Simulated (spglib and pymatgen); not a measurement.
# Er$_{2}$S$_{3}$: a form to analyse

```cif
data_Er12S18
_chemical_formula_sum 'Er12 S18'
_space_group_name_H-M_alt 'P21/m'
_space_group_IT_number 11
_space_group_name_Hall '-P 2yb'
_cell_length_a 10.07156
_cell_length_b 3.97321
_cell_length_c 17.48119
_cell_angle_alpha 90.000
_cell_angle_beta 98.642
_cell_angle_gamma 90.000
loop_
_space_group_symop_operation_xyz
  'x, y, z'
  '-x, -y, -z'
  '-x, y+1/2, -z'
  'x, -y+1/2, z'
loop_
_atom_site_label
_atom_site_type_symbol
_atom_site_symmetry_multiplicity
_atom_site_Wyckoff_symbol
_atom_site_fract_x
_atom_site_fract_y
_atom_site_fract_z
_atom_site_occupancy
Er1 Er 2 e 0.12390 0.25000 0.43000 1
Er2 Er 2 e 0.54890 0.25000 0.11460 1
Er3 Er 2 e 0.18860 0.25000 0.02050 1
Er4 Er 2 e 0.48690 0.25000 0.39950 1
Er5 Er 2 e 0.17030 0.75000 0.21840 1
Er6 Er 2 e 0.18790 0.25000 0.72080 1
S1 S 2 e 0.38430 0.75000 0.03240 1
S2 S 2 e 0.28970 0.75000 0.36820 1
S3 S 2 e 0.00710 0.25000 0.26790 1
S4 S 2 e 0.36740 0.25000 0.53110 1
S5 S 2 e 0.63780 0.25000 0.28280 1
S6 S 2 e 0.26900 0.25000 0.87280 1
S7 S 2 e 0.04870 0.75000 0.07590 1
S8 S 2 e 0.05230 0.25000 0.57540 1
S9 S 2 e 0.31890 0.25000 0.18160 1
```

Which lines does a powder of this crystal give with Cu Kα radiation (λ = 1.54184 Å)?

Simulated powder pattern, Cu Kα, λ = 1.54184 Å (kinematic, ideal powder, no thermal factors, no anomalous dispersion; the 30 strongest lines at most, above 1 %, up to 2θ = 90°):

| 2θ (°) | I/Imax (%) | hkl |
|---|---|---|
| 16.58 | 23 | (-1 0 3) |
| 19.19 | 28 | (-2 0 2) |
| 19.28 | 34 | (201) |
| 23.65 | 90 | (104) |
| 24.12 | 26 | (110) |
| 24.38 | 22 | (-1 1 1) |
| 24.95 | 47 | (111) |
| 25.18 | 76 | (-2 0 4) |
| 25.34 | 18 | (203) |
| 25.72 | 34 | (-1 1 2) |
| 26.86 | 61 | (300) |
| 27.27 | 100 | (013) |
| 28.73 | 42 | (-2 1 1) |
| 28.75 | 32 | (210) |
| 29.64 | 23 | (-2 1 2) |
| 29.70 | 41 | (211) |
| 31.00 | 27 | (-1 0 6) |
| 33.66 | 28 | (106) |
| 35.01 | 47 | (-3 1 1) |
| 36.90 | 81 | (-3 1 3) |
| 40.33 | 81 | (313) |
| 43.78 | 19 | (-4 1 3) |
| 44.70 | 93 | (-2 1 7) |
| 45.32 | 69 | (117) |
| 45.67 | 62 | (020) |
| 47.30 | 22 | (-5 0 4) |
| 47.77 | 19 | (413) |
| 52.06 | 23 | (124) |
| 52.86 | 22 | (-2 2 4) |
| 53.78 | 20 | (320) |

Coordinates from mp-2234 of the Materials Project (computed, not measured). (spglib and pymatgen; tolerance 0.01 Å.)
